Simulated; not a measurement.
A zone-centre phonon calculation of BaO (Fm-3m, 2 atoms in the cell) with the program.

Method of the run: PBE (plane waves, PAW).

```xyz
2
Lattice="0.0000 2.7617 2.7617 2.7617 0.0000 2.7617 2.7617 2.7617 0.0000" Properties=species:S:1:pos:R:3 pbc="T T T"
Ba     0.0000     0.0000     0.0000
O      2.7617     2.7617     2.7617
```

Reference input (self-consistent single point, DFT, PBE, plane waves, default PAW files): basis.ecutwfc = 420 eV; kpoints.mp_grid.grid = 8 8 8; hamiltonian.xc = pbe; hamiltonian.pseudopotentials = {kind: paw} (the program's default PAW files); scf.occupations.method = fermi_dirac; scf.occupations.width = 0.05 eV. This run's input differs from it in these lines:

Input for the program:
```diff
@@ -11,3 +11,3 @@
 kpoints:
-  mp_grid: { grid: [8, 8, 8] }
+  mp_grid: { grid: [19, 19, 19] }
 hamiltonian:
@@ -16,7 +16,7 @@
 scf:
-  occupations: { method: fermi_dirac, width: 0.05 eV }
-output:
-  forces: true
-  eigenvalues: true
-  stress: true
+  occupations: { method: fixed }
+phonons:
+  method: dfpt
+  dielectric: true
+  rigid_motions: translations
```

Output (repeated stretches shortened):

```
SCF iter   1: F=—  HF=-6519.538910 eV  |F-HF|=—  |Δ(HF+E_count)|=         —  Δρ=5.21e-4  dr2=3.23e-5  ethr=1.77e-3  ⟨swp⟩=5.0  Hψ=38814  notcnv=0  defer=972
all-band conjugate gradients solve this SCF's bands
preconditioner: auto → none
SCF iter   2: F=—  HF=-6519.539226 eV  |F-HF|=—  |Δ(HF+E_count)|=   3.16e-4  Δρ=9.35e-4  dr2=4.53e-4  ethr=2.02e-7  ⟨swp⟩=3.1  Hψ=19079  notcnv=0  defer=1096
   [... lines left out ...]
SCF iter   6: F=—  HF=-6519.539244 eV  |F-HF|=—  |Δ(HF+E_count)|=   8.09e-7  Δρ=3.87e-5  dr2=7.62e-7  ethr=5.22e-8  ⟨swp⟩=2.0  Hψ=7599  notcnv=0  defer=823
SCF iter   7: F=—  HF=-6519.539244 eV  |F-HF|=—  |Δ(HF+E_count)|=   4.41e-7  Δρ=6.03e-6  dr2=1.96e-8  ethr=4.76e-9  ⟨swp⟩=2.0  Hψ=8032  notcnv=0  defer=751
SCF iter   8: F=—  HF=-6519.539244 eV  |F-HF|=—  |Δ(HF+E_count)|=   2.53e-9  Δρ=2.23e-6  dr2=2.62e-9  ethr=1.23e-10  ⟨swp⟩=2.0  Hψ=8186  notcnv=0  defer=750
SCF iter   9: F=-6519.539244 eV  HF=-6519.539244 eV  |F-HF|=6.46e-11  |Δ(HF+E_count)|=  4.74e-10  Δρ=3.83e-7  dr2=7.85e-11  ethr=1.00e-12  ⟨swp⟩=8.3  Hψ=57097  notcnv=0
SCF 1 converged in 9 iterations: F = -6519.539244 eV  dr2 = 7.85e-11
DFPT response loops at Γ: preconditioner auto → none (the input reference at scf.mixing.eps_inf says where Resta's filter doesn't serve); β = 0.50 …
Free energy (F): -6519.539244 eV
Internal energy: -6519.539244 eV  (E = F + TS)
E sigma→0 (E₀):  -6519.539244 eV
Fermi energy:    8.697210 eV
--- Phonons (Γ-DFPT): 2 representative perturbations + reference, on 550 of 6859 k-points (Σ response iterations 6) ---
  k mesh reduced under 8 symmetry operations, with k and −k counted as one. Each operation leaves every solved perturbation unchanged …
  ASR residual: 4.261e-4 → 0.000e0 eV/Å²; symmetrization residual: 7.866e-7 eV/Å²
   [... lines left out ...]
  k-mesh period / interband length: 74.2 Å / 1.49 Å = 49.66 at k = (0.0000, 0.0000, 0.0000), direct gap 4.110 eV — 14 or more, which is no proof of convergence
   [... lines left out ...]
        394.81      1            12.2466
  optical modes at Γ + LO–TO along q̂ = [0.0000, 1.0000, 0.0000]:
      ω (cm⁻¹)  modes    IR ((D/Å)²/amu)
         89.94      2            24.4933
        394.81      1            12.2466
  optical modes at Γ + LO–TO along q̂ = [0.0000, 0.0000, 1.0000]:
      ω (cm⁻¹)  modes    IR ((D/Å)²/amu)
         89.94      2            24.4933
        394.81      1            12.2466
```

The run converged in 9 iterations. 

Summary of the result:
| Property | Result |
|---|---|
| Free energy E − TS (on the zero of these files) | -6519.5392 eV |
| Top of the valence band (on the code's own zero) | 8.70 eV |
| Gap on the k-point mesh | 2.03 eV |
| Zone-centre frequencies (cm⁻¹; negative means imaginary) | 0, 0, 0, 90, 90, 90 |
| ε∞ at this k-point mesh, which may be far from converged in small-gap cells (xx, yy, zz) | 4.20, 4.20, 4.20 |
| Born charges at this mesh (mean of the diagonal, e) | Ba 2.76, O -2.76 |

The starting cell has typed, rounded lattice constants, without a prior relaxation at this level. Its lattice was rescaled by up to half a per cent. The frequencies listed for the zone centre hold no LO-TO term.

Cost on one core of a shared machine: roughly 4 min.
